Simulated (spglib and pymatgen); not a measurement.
Space group P-1 (No. 2); a = 5.7718 Å, b = 7.7679 Å, c = 8.7952 Å, α = 107.34°, β = 108.49°, γ = 91.49°

| atom | site | symmetry | x | y | z |
|---|---|---|---|---|---|
| Ce | 2i | 1 | 0.1324 | 0.1969 | 0.2183 |
| Ce | 2i | 1 | 0.1902 | 0.8184 | 0.4176 |
| Ge | 2i | 1 | 0.2374 | 0.5132 | 0.0023 |
| Ge | 2i | 1 | 0.4278 | 0.0743 | 0.8524 |
| Ge | 2i | 1 | 0.3355 | 0.4861 | 0.6579 |
| O | 2i | 1 | 0.7123 | 0.0067 | 0.0010 |
| O | 2i | 1 | 0.0101 | 0.6769 | 0.0442 |
| O | 2i | 1 | 0.5316 | 0.6728 | 0.0456 |
| O | 2i | 1 | 0.1265 | 0.5165 | 0.7745 |
| O | 2i | 1 | 0.6023 | 0.3160 | 0.3836 |
| O | 2i | 1 | 0.1191 | 0.0122 | 0.6937 |
| O | 2i | 1 | 0.3517 | 0.5379 | 0.2380 |
| O | 2i | 1 | 0.5812 | 0.0288 | 0.6919 |
| O | 2i | 1 | 0.1742 | 0.2873 | 0.4987 |

Q: How many optical modes are there at Γ, of which symmetry, and which show in IR and Raman spectra?

A: Point group -1, 28 atoms in the primitive cell, 84 modes. Γ = 42Ag + 42Au. Acoustic: 3Au. IR active: 39Au. Raman active: 42Ag. Silent: none. (Labels as in phonopy's character tables, standard setting.)

Q: Which tensor components does the point group allow?

A: Point group: -1
Centre of inversion: yes
Chiral (Sohncke) group: no
Spontaneous polarisation: forbidden
Dielectric tensor: 6 independent; non-zero ε11, ε22, ε33, ε23, ε13, ε12
Piezoelectric tensor: all zero
Elastic tensor: 21 independent; non-zero C11, C12, C13, C14, C15, C16, C22, C23, C24, C25, C26, C33, C34, C35, C36, C44, C45, C46, C55, C56, C66

(Cartesian frame: a along x, b in the xy plane; Voigt indices.)

Structure: Materials Project mp-697672, relaxed with DFT. (spglib and pymatgen; tolerance 0.01 Å.)
